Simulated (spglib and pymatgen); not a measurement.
# Nb₂InC in P6₃/mmc

Space group P6₃/mmc (No. 194); a = 3.194 Å, b = 3.194 Å, c = 14.454 Å, α = 90.00°, β = 90.00°, γ = 120.00°

```json
[
 {"atom": "Nb", "site": "4f", "symmetry": "3m.", "x": "0.3333", "y": "0.6667", "z": "0.0833"},
 {"atom": "In", "site": "2d", "symmetry": "-6m2", "x": "0.6667", "y": "0.3333", "z": "0.2500"},
 {"atom": "C", "site": "2a", "symmetry": "-3m.", "x": "0.0000", "y": "0.0000", "z": "0.0000"}
]
```

**Question.** Decompose the zone-centre vibrations into irreducible representations and say which are IR or Raman active.

**Answer.** Point group 6/mmm, 8 atoms in the primitive cell, 24 modes. Γ = A1g + 2B1g + E1g + 2E2g + 3A2u + 2B2u + 3E1u + 2E2u. Acoustic: A2u + E1u. IR active: 2A2u + 2E1u. Raman active: A1g + E1g + 2E2g. Silent: 2B1g + 2B2u + 2E2u. (Labels as in phonopy's character tables, standard setting.)

The structure is the DFT-relaxed one (GGA, GGA+U or r2SCAN) of Materials Project entry mp-19835. By spglib and pymatgen, symprec 0.01 Å.
